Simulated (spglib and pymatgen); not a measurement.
**KTaCl₆ in C2/c**

```cif
data_Cl24K4Ta4
_chemical_formula_sum 'K4 Ta4 Cl24'
_space_group_name_H-M_alt 'C2/c'
_space_group_IT_number 15
_space_group_name_Hall '-C 2yc'
_cell_length_a 11.95747
_cell_length_b 6.21668
_cell_length_c 12.02389
_cell_angle_alpha 90.000
_cell_angle_beta 101.721
_cell_angle_gamma 90.000
loop_
_space_group_symop_operation_xyz
  'x, y, z'
  '-x, -y, -z'
  '-x, y, -z+1/2'
  'x, -y, z+1/2'
  'x+1/2, y+1/2, z'
  '-x+1/2, -y+1/2, -z'
  '-x+1/2, y+1/2, -z+1/2'
  'x+1/2, -y+1/2, z+1/2'
loop_
_atom_site_label
_atom_site_type_symbol
_atom_site_symmetry_multiplicity
_atom_site_Wyckoff_symbol
_atom_site_fract_x
_atom_site_fract_y
_atom_site_fract_z
_atom_site_occupancy
K1 K 4 e 0.00000 0.10177 0.75000 1
Ta1 Ta 4 d 0.25000 0.25000 0.50000 1
Cl1 Cl 8 f 0.08034 0.40098 0.39377 1
Cl2 Cl 8 f 0.28630 0.09067 0.33272 1
Cl3 Cl 8 f 0.14609 0.05750 0.03288 1
```

### Question
What layers does a cut along (100) meet, and what is the surface unit cell?

### Answer
Surface mesh 6.217 Å × 12.024 Å, angle 90.0°, area 74.75 Å². The stacking repeats (up to a lateral shift) every 5.854 Å. Layers (atoms within 0.1 Å grouped), per mesh:

```tsv
layer	height (Å)	atoms	formal charge	gap to next (Å)
1	0.00	Cl2	-2	0.77
2	0.77	Cl2	-2	0.79
3	1.56	Cl2	-2	0.43
4	1.99	Ta2	+10	0.43
5	2.41	Cl2	-2	0.79
6	3.20	Cl2	-2	0.77
7	3.97	Cl2	-2	0.94
8	4.91	K2	+2	0.94
```

With formal charges K +1, Ta +5, Cl -1: every repeat unit of whole layers carries a dipole, Tasker type III (polar); the ideal cut needs charge compensation.

Coordinates from mp-1211251 of the Materials Project (computed, not measured). By spglib and pymatgen, symprec 0.01 Å.
